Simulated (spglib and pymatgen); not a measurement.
## RbCr$_{5}$S$_{8}$: one structure

```
RbCr5S8
1.0
    9.00516    -1.74985     0.00000
    9.00516     1.74985     0.00000
   -2.29562     0.00000     8.45886
Rb Cr S
1 5 8
Cartesian
  9.00516   0.00000   0.00000
  4.94235   0.00000   1.39444
 10.77234   0.00000   7.06442
  4.93913   0.00000   4.44581
 10.77556   0.00000   4.01305
 -1.14781   0.00000   4.22943
  2.77957   0.00000   5.55054
 12.93512   0.00000   2.90833
  0.82679   0.00000   8.34484
 14.88790   0.00000   0.11403
  0.78683   0.00000   2.79210
 14.92786   0.00000   5.66676
  6.81240   0.00000   2.97710
  8.90229   0.00000   5.48177
```

Q: Give the reciprocal lattice vectors (with 2π) and the volume of the Brillouin zone.

A: rows in 1/Å:
```
 0.3489  -1.7954   0.0947
 0.3489   1.7954   0.0947
 0.0000   0.0000   0.7428
```

Zone volume 0.9305 Å⁻³.

Q: How many irreducible k-points remain of a Γ-centred 10×10×4 mesh, with time reversal?

A: 117 of 400.

Structure: Materials Project mp-7295, relaxed with DFT. Analysis: spglib and pymatgen, 0.01 Å.
